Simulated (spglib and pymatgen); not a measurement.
**Ce$_{3}$BeCrS$_{7}$: one structure**

```cif
data_Be2Ce6Cr2S14
_chemical_formula_sum 'Ce6 Be2 Cr2 S14'
_space_group_name_H-M_alt 'P 1'
_space_group_IT_number 1
_cell_length_a 9.93436
_cell_length_b 9.93436
_cell_length_c 5.83577
_cell_angle_alpha 90.000
_cell_angle_beta 90.000
_cell_angle_gamma 120.000
loop_
_space_group_symop_operation_xyz
  'x, y, z'
loop_
_atom_site_label
_atom_site_type_symbol
_atom_site_fract_x
_atom_site_fract_y
_atom_site_fract_z
_atom_site_occupancy
Ce1 Ce 0.86417 0.24644 0.75018 1
Ce2 Ce 0.61773 0.86417 0.25018 1
Ce3 Ce 0.75356 0.61773 0.75018 1
Ce4 Ce 0.13583 0.75356 0.25018 1
Ce5 Ce 0.38227 0.13583 0.75018 1
Ce6 Ce 0.24644 0.38227 0.25018 1
Be1 Be 0.66667 0.33333 0.34003 1
Be2 Be 0.33333 0.66667 0.84003 1
Cr1 Cr 0.00000 0.00000 0.98286 1
Cr2 Cr 0.00000 0.00000 0.48286 1
S1 S 0.91964 0.14841 0.23127 1
S2 S 0.77123 0.91964 0.73127 1
S3 S 0.85159 0.77123 0.23127 1
S4 S 0.08036 0.85159 0.73127 1
S5 S 0.22877 0.08036 0.23127 1
S6 S 0.14841 0.22877 0.73127 1
S7 S 0.59059 0.10883 0.47338 1
S8 S 0.48176 0.59059 0.97338 1
S9 S 0.89117 0.48176 0.47338 1
S10 S 0.40941 0.89117 0.97338 1
S11 S 0.51824 0.40941 0.47338 1
S12 S 0.10883 0.51824 0.97338 1
S13 S 0.66667 0.33333 0.98099 1
S14 S 0.33333 0.66667 0.48099 1
```

Task: Reduce this cell to its standard setting and name the space group.

Result: Hexagonal, point group 6, Pearson symbol hP24; the primitive cell holds 24 atoms. Sites, in one of the equivalent choices of origin:

Space group P6₃ (No. 173); a = b = 9.9344 Å, c = 5.8358 Å, α = β = 90.00°, γ = 120.00°

```csv
atom,site,symmetry,x,y,z
Ce,6c,1,0.2464,0.3823,0.2502
Be,2b,3..,0.6667,0.3333,0.3400
Cr,2a,3..,0.0000,0.0000,0.4829
S,6c,1,0.2288,0.0804,0.2313
S,6c,1,0.5906,0.1088,0.4734
S,2b,3..,0.3333,0.6667,0.4810
```

The structure is the DFT-relaxed one (GGA, GGA+U or r2SCAN) of Materials Project entry mp-1192206. By spglib and pymatgen, symprec 0.01 Å.
